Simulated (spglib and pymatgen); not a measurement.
Space group R-3m, hexagonal axes (No. 166); a = 4.5884 Å, b = 4.5884 Å, c = 56.5848 Å, α = 90.00°, β = 90.00°, γ = 120.00°

```tsv
atom	site	symmetry	x	y	z
In	3a	-3m	0.0000	0.0000	0.0000
Te	6c	3m	0.0000	0.0000	0.3001
Te	3b	-3m	0.0000	0.0000	0.5000
Te	6c	3m	0.0000	0.0000	0.1003
Pb	6c	3m	0.0000	0.0000	0.3986
Pb	6c	3m	0.0000	0.0000	0.2002
```

**Question.** Expand the sites to the full conventional cell.

**Answer.** 30 atoms, in fractional coordinates:

```
atom       x       y       z
----  ------  ------  ------
In    0.0000  0.0000  0.0000
In    0.3333  0.6667  0.6667
In    0.6667  0.3333  0.3333
Te    0.0000  0.0000  0.3001
Te    0.0000  0.0000  0.6999
Te    0.3333  0.6667  0.3666
Te    0.3333  0.6667  0.9668
Te    0.6667  0.3333  0.0332
Te    0.6667  0.3333  0.6334
Te    0.0000  0.0000  0.5000
Te    0.3333  0.6667  0.1667
Te    0.6667  0.3333  0.8333
Te    0.0000  0.0000  0.1003
Te    0.0000  0.0000  0.8997
Te    0.3333  0.6667  0.5664
Te    0.3333  0.6667  0.7670
Te    0.6667  0.3333  0.2330
Te    0.6667  0.3333  0.4336
Pb    0.0000  0.0000  0.3986
Pb    0.0000  0.0000  0.6014
Pb    0.3333  0.6667  0.0653
Pb    0.3333  0.6667  0.2681
Pb    0.6667  0.3333  0.7319
Pb    0.6667  0.3333  0.9347
Pb    0.0000  0.0000  0.2002
Pb    0.0000  0.0000  0.7998
Pb    0.3333  0.6667  0.4665
Pb    0.3333  0.6667  0.8669
Pb    0.6667  0.3333  0.1331
Pb    0.6667  0.3333  0.5335
```

Coordinates from mp-1223713 of the Materials Project (computed, not measured). Worked out with spglib and pymatgen to 0.01 Å.
